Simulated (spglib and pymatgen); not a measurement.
# YV(SeO4)2 in Aem2

Space group Aem2 (No. 39); a = 10.7438 Å, b = 7.3686 Å, c = 8.1102 Å, α = β = γ = 90.00°

| atom | site | symmetry | x | y | z |
|---|---|---|---|---|---|
| Y | 4b | ..2 | 0.5000 | 0.5000 | 0.3429 |
| V | 4a | ..2 | 0.0000 | 0.0000 | 0.3574 |
| Se | 4c | .m. | 0.2254 | 0.2500 | 0.1991 |
| Se | 4c | .m. | 0.7006 | 0.2500 | 0.1561 |
| O | 8d | 1 | 0.1759 | 0.0619 | 0.3148 |
| O | 4a | ..2 | 0.0000 | 0.0000 | 0.0602 |
| O | 4c | .m. | 0.0345 | 0.2500 | 0.8221 |
| O | 4c | .m. | 0.3775 | 0.2500 | 0.2692 |
| O | 4c | .m. | 0.6354 | 0.2500 | 0.3557 |
| O | 8d | 1 | 0.6115 | 0.0692 | 0.0876 |

### Question
How many optical modes are there at Γ, of which symmetry, and which show in IR and Raman spectra?

### Answer
Point group mm2, 24 atoms in the primitive cell, 72 modes. Γ = 19A1 + 14A2 + 22B1 + 17B2. Acoustic: A1 + B1 + B2. IR active: 18A1 + 21B1 + 16B2. Raman active: 18A1 + 14A2 + 21B1 + 16B2. Silent: none. (Labels as in phonopy's character tables, standard setting.)…

The structure is the DFT-relaxed one (GGA, GGA+U or r2SCAN) of Materials Project entry mp-1190417. Analysis: spglib and pymatgen, 0.01 Å.
